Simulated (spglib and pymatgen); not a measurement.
```
CELL_PARAMETERS angstrom
      2.00925     1.16004    13.22740
     -2.00925     1.16004    13.22740
      0.00000    -2.32008    13.22740
ATOMIC_POSITIONS crystal
  Cd 0.00000 0.00000 0.00000
  Cd 0.50000 0.50000 0.50000
  Br 0.20608 0.20608 0.20608
  Br 0.79392 0.79392 0.79392
  Br 0.62725 0.62725 0.62725
  Br 0.37275 0.37275 0.37275
```

Q: Give it as an XYZ file.

A: 
```xyz
6
Lattice="2.0092 1.1600 13.2274 -2.0092 1.1600 13.2274 0.0000 -2.3201 13.2274" Properties=species:S:1:pos:R:3 pbc="T T T"
Cd     2.0092     1.1600    13.2274
Cd     0.0000     0.0000    19.8411
Br     0.0000     0.0000     8.1777
Br     0.0000     0.0000    31.5045
Br     0.0000     0.0000    24.8908
Br     0.0000     0.0000    14.7914
```

Structure: Materials Project mp-568722, relaxed with DFT. By spglib and pymatgen, symprec 0.01 Å.
